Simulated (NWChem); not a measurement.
```
             SMILES   formula       geometry optimised at
-  ----------------  --------  --------------------------
A  O[Si@H](F)[SiH3]   Si2H5OF               PBE0/def2-SVP
B       C[SiH2]OC=O  C2H6O2Si  B3LYP/6-31G* (spherical d)
C     B(O)(C(=C)F)O  C2H4BFO2               PBE0/def2-SVP
D         CN[SiH2]N   CH8N2Si         PBE-D3(BJ)/def2-SVP
```

**Question.** Rank by dipole moment, lowest first, as NWChem gives it at PBE0/6-31G*. Flexible species stand in one conformer each, which need not be the lowest.

**Answer.** C (0.55 D), D (0.95 D), A (1.59 D), B (2.45 D)
